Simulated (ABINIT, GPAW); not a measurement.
An ABINIT input for a self-consistent single point of LaCO (P1, 6 atoms in the cell) (DFT, LDA (PW92), plane waves, PAW (JTH v2.0 LDA PAW)):

```
# LaCO, JTH v2.0 LDA PAW
pp_dirpath "./"
pseudos "La.LDA_PW-JTH.xml, C.LDA_PW-JTH.xml, O.LDA_PW-JTH.xml"
acell 3*1.0
rprim
         6.7001562557   -3.7899874724    0.0000000000
         6.7001562557    3.7899874724    0.0000000000
        -1.2855107627    0.0000000000   13.8626453461
natom 6
ntypat 3
znucl 57 6 8
typat 1 1 2 2 3 3
xred
         0.2992310000    0.3160060000    0.2867070000
         0.6912860000    0.6824180000    0.7003350000
         0.0087470000    0.0770110000    0.9302400000
         0.9765250000    0.9469770000    0.0771070000
         0.6884560000    0.6337050000    0.3753680000
         0.3357550000    0.3438830000    0.6302420000
ecut 26
pawecutdg 52
pawovlp -1
pawxcdev 0
occopt 1
nband 25
kptopt 1
ngkpt 6 6 3
nshiftk 1
shiftk 0 0 0
nstep 100
tolvrs 1.0e-10
prtwf 0
prtden 0
enunit 1
```

Task: Write the same calculation as an input for GPAW.

Result: This is the input that was run; spellings and numerical settings could be chosen otherwise.

```python
from ase import Atoms
from ase.units import GPa
from gpaw import GPAW

atoms = Atoms(['La', 'La', 'C', 'C', 'O', 'O'],
              cell=[[3.545570, -2.005575, 0.000000],
                    [3.545570, 2.005575, 0.000000],
                    [-0.680263, 0.000000, 7.335796]],
              positions=[[1.986330, 0.033644, 2.103224],
                         [4.394152, -0.017785, 5.137515],
                         [-0.328747, 0.136909, 6.824051],
                         [6.767458, -0.059261, 0.565641],
                         [4.432465, -0.109807, 2.753623],
                         [1.980974, 0.016301, 4.623327]],
              pbc=True)

calc = GPAW(mode={'name': 'pw', 'ecut': 950},
            xc='LDA',
            kpts={'size': (6, 6, 3), 'gamma': True},
            occupations={'name': 'fixed-uniform'},
            nbands=-6,
            convergence={'density': 1e-05, 'bands': -4},
            symmetry={'symmorphic': False, 'tolerance': 0.0005},
            maxiter=150,
            txt='-')

atoms.calc = calc

energy = atoms.get_potential_energy()
print('Energy (eV):', round(energy, 6))
forces = atoms.get_forces()
print('Forces (eV/Ang):')
print(forces.round(5))
stress = atoms.get_stress()
print('Stress (GPa, Voigt):', (stress / GPa).round(4))
```

Basis settings and potentials, where a program has them, do not carry over. This input uses DFT LDA (Perdew-Wang 92), plane waves, GPAW PAW datasets LDA (gpaw-data 1.0.1). LDA parametrisations can differ slightly between programs.

The starting cell comes from a database of computed structures (which also holds hypothetical and non-ambient phases and stackings), without a prior relaxation at this level. Its atoms were displaced at random from the sites of space group no. 12.
